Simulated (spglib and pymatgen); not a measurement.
## CsBaVS$_{4}$ structure problem

```cif
data_Ba4Cs4S16V4
_chemical_formula_sum 'Cs4 Ba4 V4 S16'
_space_group_name_H-M_alt 'Pnma'
_space_group_IT_number 62
_space_group_name_Hall '-P 2ac 2n'
_cell_length_a 12.15480
_cell_length_b 6.95890
_cell_length_c 10.15613
_cell_angle_alpha 90.000
_cell_angle_beta 90.000
_cell_angle_gamma 90.000
loop_
_space_group_symop_operation_xyz
  'x, y, z'
  '-x, -y, -z'
  '-x+1/2, -y, z+1/2'
  'x+1/2, y, -z+1/2'
  'x+1/2, -y+1/2, -z+1/2'
  '-x+1/2, y+1/2, z+1/2'
  '-x, y+1/2, -z'
  'x, -y+1/2, z'
loop_
_atom_site_label
_atom_site_type_symbol
_atom_site_symmetry_multiplicity
_atom_site_Wyckoff_symbol
_atom_site_fract_x
_atom_site_fract_y
_atom_site_fract_z
_atom_site_occupancy
Cs1 Cs 4 c 0.06645 0.75000 0.13313 1
Ba1 Ba 4 c 0.35050 0.25000 0.09480 1
V1 V 4 c 0.16942 0.25000 0.38091 1
S1 S 8 d 0.27429 0.00121 0.36805 1
S2 S 4 c 0.06076 0.25000 0.21238 1
S3 S 4 c 0.07757 0.25000 0.56274 1
```

Question: Which lines does a powder of this crystal give with Cu Kα radiation (λ = 1.54184 Å)?

Answer: Simulated powder pattern, Cu Kα, λ = 1.54184 Å (kinematic, ideal powder, no thermal factors, no anomalous dispersion; the 30 strongest lines at most, above 1 %, up to 2θ = 90°):

```
2θ (°)  d (Å)  I/Imax (%)    hkl
------  -----  ----------  -----
19.39   4.578          35  (210)
21.29   4.173          30  (211)
22.88   3.887         100  (112)
23.64   3.763          31  (301)
25.60   3.479          58  (020)
26.93   3.310          10  (311)
27.35   3.261          11  (103)
28.18   3.167          65  (302)
29.58   3.020          14  (220)
30.71   2.911          18  (401)
31.02   2.883          26  (312)
32.04   2.793          48  (122)
32.91   2.722          27  (213)
35.13   2.555          37  (321)
35.35   2.539          26  (004)
38.43   2.342          16  (322)
39.37   2.289          16  (420)
40.29   2.239          20  (511)
40.63   2.220          17  (214)
43.47   2.082         8.6  (323)
43.54   2.079          19  (132)
44.16   2.051         9.9  (024)
47.60   1.910          11  (611)
52.61   1.740          15  (040)
54.40   1.687          17  (613)
56.46   1.630          12  (116)
57.23   1.610         8.5  (325)
60.74   1.525          13  (342)
64.98   1.435         8.2  (044)
67.31   1.391         9.1  (633)
```

Structure: Materials Project mp-1192754, relaxed with DFT. By spglib and pymatgen, symprec 0.01 Å.
